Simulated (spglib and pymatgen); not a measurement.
An unreduced description of a crystal follows.

```xyz
28
Lattice="-1.6857 -9.8439 -0.3776 5.4664 5.1668 2.0686 -5.0438 0.3898 12.3548" Properties=species:S:1:pos:R:3 pbc="T T T"
Mn    -1.6263    -1.8518    13.0394
Mn    -4.3595    -4.4352    12.0051
Mn    -4.4011    -5.8024     8.1750
Mn     1.7433     1.4505     3.2414
Mn     0.7258    -3.4579     3.4804
Mn    -3.7329    -0.8670     8.7915
Mn     1.7384     2.8752     7.0508
Mn    -0.9948     0.2918     6.0165
Se    -2.6679    -8.3464     3.1883
Se    -1.0413    -2.2325     5.0892
Se    -0.9937    -3.4887     1.3408
Se    -3.5198    -3.2886     7.5163
Se    -3.6223    -1.9644    11.2402
Se    -0.1555    -5.9717     4.1390
Se     1.5186    -1.1140     2.2915
Se    -5.1939    -8.1463     9.3638
Se     2.4675    -4.5885     1.7019
Se    -2.6816    -5.7716    10.3146
Se    -1.0074    -0.9140     8.4670
Se    -0.6764     0.4950    12.0221
Se     0.0719    -4.5499     7.9358
Se    -0.0530    -7.2959     0.4152
Se    -2.6340    -7.0279     6.5661
Se     1.7192     0.4564     5.7881
Si    -2.0591     2.1854    11.4540
Si    -1.2760    -2.8622     7.2825
Si     0.0695    -1.6018     0.5789
Si    -2.3993    -6.3981     4.3728
```

### Question
Find the space group, the conventional cell and the occupied Wyckoff positions.

### Answer
Orthorhombic, point group mmm, Pearson symbol oP28; the primitive cell holds 28 atoms. Sites, in one of the equivalent choices of origin:

Space group Pnma (No. 62); a = 13.350 Å, b = 7.801 Å, c = 6.247 Å, α = 90.00°, β = 90.00°, γ = 90.00°

```json
[
 {"atom": "Mn", "site": "4c", "symmetry": ".m.", "x": "0.2327", "y": "0.2500", "z": "0.5061"},
 {"atom": "Mn", "site": "4a", "symmetry": "-1", "x": "0.0000", "y": "0.0000", "z": "0.0000"},
 {"atom": "Si", "site": "4c", "symmetry": ".m.", "x": "0.4112", "y": "0.2500", "z": "0.0944"},
 {"atom": "Se", "site": "4c", "symmetry": ".m.", "x": "0.0923", "y": "0.7500", "z": "0.2333"},
 {"atom": "Se", "site": "4c", "symmetry": ".m.", "x": "0.0685", "y": "0.2500", "z": "0.2578"},
 {"atom": "Se", "site": "8d", "symmetry": "1", "x": "0.3324", "y": "0.0202", "z": "0.2506"}
]
```

The structure is the DFT-relaxed one (GGA, GGA+U or r2SCAN) of Materials Project entry mp-17367. By spglib and pymatgen, symprec 0.01 Å.
